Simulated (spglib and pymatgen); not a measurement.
Simulated powder pattern, Co Kα, λ = 1.79026 Å (kinematic, ideal powder, no thermal factors, no anomalous dispersion; the 14 strongest lines at most, above 1 %, up to 2θ = 90°):

| 2θ (°) | I/Imax (%) |
|---|---|
| 22.41 | 30 |
| 29.31 | 100 |
| 31.91 | 95 |
| 33.47 | 25 |
| 43.87 | 13 |
| 45.75 | 13 |
| 50.29 | 9.3 |
| 51.52 | 20 |
| 55.27 | 31 |
| 55.71 | 22 |
| 65.25 | 15 |
| 66.70 | 14 |
| 74.86 | 29 |
| 75.85 | 10 |

Q: To which candidate does the pattern belong?
(A) NbPO5, P4/n, origin choice 1 (No. 85), a = b = 6.4917 Å, c = 4.2672 Å, α = β = γ = 90.00°
(B) Zn2P2O7, C2/m (No. 12), a = 6.6525 Å, b = 8.3886 Å, c = 4.5585 Å, α = γ = 90.00°, β = 104.75°
(C) AlPO4, I-4 (No. 82), a = b = 5.0207 Å, c = 7.3782 Å, α = β = γ = 90.00°
(D) NbPO5, P4/nmm, origin choice 1 (No. 129), a = b = 6.5132 Å, c = 4.2134 Å, α = β = γ = 90.00°

A: D, NbPO5, P4/nmm, origin choice 1 (No. 129), a = b = 6.5132 Å, c = 4.2134 Å, α = β = γ = 90.00°

Other candidates: AlPO4, DFT-relaxed, Materials Project mp-7848; Zn2P2O7, DFT-relaxed, Materials Project mp-551741; NbPO5, DFT-relaxed, Materials Project mp-1104131.

Structure: Materials Project mp-4888, relaxed with DFT. Worked out with spglib and pymatgen to 0.01 Å.
